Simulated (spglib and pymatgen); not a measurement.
```cif
data_Al2Ge2Ho
_chemical_formula_sum 'Ho1 Al2 Ge2'
_space_group_name_H-M_alt 'P-3m1'
_space_group_IT_number 164
_space_group_name_Hall '-P 3 2"'
_cell_length_a 4.22621
_cell_length_b 4.22621
_cell_length_c 6.59480
_cell_angle_alpha 90.000
_cell_angle_beta 90.000
_cell_angle_gamma 120.000
loop_
_atom_site_label
_atom_site_type_symbol
_atom_site_symmetry_multiplicity
_atom_site_Wyckoff_symbol
_atom_site_fract_x
_atom_site_fract_y
_atom_site_fract_z
_atom_site_occupancy
Ho1 Ho 1 b 0.00000 0.00000 0.50000 1
Al1 Al 2 d 0.33333 0.66667 0.14490 1
Ge1 Ge 2 d 0.66667 0.33333 0.24212 1
```

**Question.** How many optical modes are there at Γ, of which symmetry, and which show in IR and Raman spectra?

**Answer.** Point group -3m, 5 atoms in the primitive cell, 15 modes. Γ = 2A1g + 2Eg + 3A2u + 3Eu. Acoustic: A2u + Eu. IR active: 2A2u + 2Eu. Raman active: 2A1g + 2Eg. Silent: none. (Labels as in phonopy's character tables, standard setting.)

The structure is the DFT-relaxed one (GGA, GGA+U or r2SCAN) of Materials Project entry mp-1207012. By spglib and pymatgen, symprec 0.01 Å.
